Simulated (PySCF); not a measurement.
Gas-phase reaction: GeF3 + H2 = GeH2 + 3 F

Computed with PySCF (xtb for GFN2) and rigid-rotor harmonic-oscillator thermochemistry at 1 bar. † marks an energy on the PBE0/def2-TZVP geometry and frequencies; other levels use their own. CCSD(T) freezes the core. 6-31G* has spherical d functions here. Open shells (unrestricted): GeF3 (multiplicity 2), F (multiplicity 2); the rest are closed-shell singlets. GFN2 has no spin-polarisation term. Spin-orbit splitting is ignored; it lowers the true energy and changes the entropy of F. Ge: all electrons, no relativistic terms. GeF3, GeH2: computed as isolated molecules; such fragments, hydroxides, amides, oligomers or adducts are transient or little studied in the gas. CCSD(T) isn't extrapolated to the basis-set limit.

```json
[
 {"level": "CCSD(T)/def2-SVP†", "ΔH°(298 K), kJ": "1125"},
 {"level": "GFN2-xTB", "ΔH°(298 K), kJ": "?"},
 {"level": "HF/6-31G*", "ΔH°(298 K), kJ": "811"},
 {"level": "HF/def2-TZVP†", "ΔH°(298 K), kJ": "?"},
 {"level": "M06-2X/def2-TZVP†", "ΔH°(298 K), kJ": "1275"},
 {"level": "PBE0/def2-TZVP", "ΔH°(298 K), kJ": "1205"},
 {"level": "r2SCAN/def2-TZVP†", "ΔH°(298 K), kJ": "?"},
 {"level": "LDA/def2-TZVP†", "ΔH°(298 K), kJ": "1478"},
 {"level": "ωB97X-V/def2-TZVP†", "ΔH°(298 K), kJ": "?"}
]
```

Task: Some entries are withheld; supply them.

Result: 
- GFN2-xTB, ΔH°(298 K), kJ: 1129
- HF/def2-TZVP†, ΔH°(298 K), kJ: 857
- r2SCAN/def2-TZVP†, ΔH°(298 K), kJ: 1257
- ωB97X-V/def2-TZVP†, ΔH°(298 K), kJ: 1228
